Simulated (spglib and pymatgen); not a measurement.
K2NaAlH6: one structure

```cif
data_H24Al4K8Na4
_chemical_formula_sum 'K8 Na4 Al4 H24'
_space_group_name_H-M_alt 'Fm-3m'
_space_group_IT_number 225
_space_group_name_Hall '-F 4 2 3'
_cell_length_a 8.02807
_cell_length_b 8.02807
_cell_length_c 8.02807
_cell_angle_alpha 90.000
_cell_angle_beta 90.000
_cell_angle_gamma 90.000
loop_
_atom_site_label
_atom_site_type_symbol
_atom_site_symmetry_multiplicity
_atom_site_Wyckoff_symbol
_atom_site_fract_x
_atom_site_fract_y
_atom_site_fract_z
_atom_site_occupancy
K1 K 8 c 0.25000 0.25000 0.25000 1
Na1 Na 4 b 0.50000 0.50000 0.50000 1
Al1 Al 4 a 0.00000 0.00000 0.00000 1
H1 H 24 e 0.00000 0.00000 0.21953 1
```

Question: List the strongest reflections for Cu Kα radiation (λ = 1.54184 Å).

Answer: Simulated powder pattern, Cu Kα, λ = 1.54184 Å (kinematic, ideal powder, no thermal factors, no anomalous dispersion; the 30 strongest lines at most, above 1 %, up to 2θ = 90°):

| 2θ (°) | d (Å) | I/Imax (%) | hkl |
|---|---|---|---|
| 22.15 | 4.014 | 5.3 | (200) |
| 31.52 | 2.838 | 100 | (220) |
| 38.86 | 2.318 | 3.1 | (222) |
| 45.18 | 2.007 | 20 | (400) |
| 50.87 | 1.795 | 1.6 | (420) |
| 56.13 | 1.639 | 33 | (422) |
| 65.81 | 1.419 | 11 | (440) |
| 74.79 | 1.269 | 13 | (620) |
| 83.41 | 1.159 | 3.4 | (444) |

Coordinates from mp-24412 of the Materials Project (computed, not measured). Analysis: spglib and pymatgen, 0.01 Å.
